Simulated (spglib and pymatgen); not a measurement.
Total pair distribution g(r) of the ideal crystal, all pairs weighted alike, broadened by a Gaussian of σ = 0.08 Å:

```
r (Å) | g(r)
      1.8 |  0.00
      1.9 |  0.05
      2.0 | ###### 0.71
      2.1 | ################### 2.13
      2.2 | ############ 1.34
      2.3 | ## 0.18
      2.4 | # 0.15
      2.5 | ######### 0.99
      2.6 | ############# 1.41
      2.7 | #### 0.42
      2.8 | # 0.12
      2.9 | ######### 0.97
      3.0 | #################### 2.19
      3.1 | ########## 1.11
      3.2 | ########## 1.07
      3.3 | ############################## 3.34
      3.4 | ###################### 2.45
      3.5 | ###### 0.69
      3.6 | ############ 1.32
      3.7 | ########## 1.14
      3.8 | ## 0.21
      3.9 | ## 0.17
      4.0 | ########## 1.09
      4.1 | ############## 1.54
      4.2 | ###### 0.65
      4.3 | ## 0.25
      4.4 |  0.05
      4.5 | # 0.06
      4.6 | ###### 0.68
      4.7 | ################ 1.75
      4.8 | ######### 0.97
      4.9 | # 0.13
      5.0 | ## 0.24
      5.1 | ############ 1.29
      5.2 | ############### 1.65
      5.3 | ############ 1.39
      5.4 | ############ 1.36
      5.5 | ########## 1.13
      5.6 | ############## 1.50
      5.7 | ################### 2.07
      5.8 | ###################### 2.44
      5.9 | ############## 1.57
      6.0 | ######## 0.91
```

Q: To which candidate does the pair distribution belong?
A) Cs2AgMoF6, Fm-3m (No. 225), a = b = c = 9.1785 Å, α = β = γ = 90.00°
B) Cs2KCoF6, Fm-3m (No. 225), a = b = c = 9.0374 Å, α = β = γ = 90.00°
C) Cs2KAgF6, Fm-3m (No. 225), a = b = c = 9.4071 Å, α = β = γ = 90.00°
D) Cs2AgBiF6, Fm-3m (No. 225), a = b = c = 9.3481 Å, α = β = γ = 90.00°

A: C, Cs2KAgF6, Fm-3m (No. 225), a = b = c = 9.4071 Å, α = β = γ = 90.00°

Other candidates: Cs2KCoF6, DFT-relaxed, Materials Project mp-540729; Cs2AgBiF6, DFT-relaxed, Materials Project mp-1114309; Cs2AgMoF6, DFT-relaxed, Materials Project mp-1113226.

Structure: Materials Project mp-13687, relaxed with DFT. By spglib and pymatgen, symprec 0.01 Å.
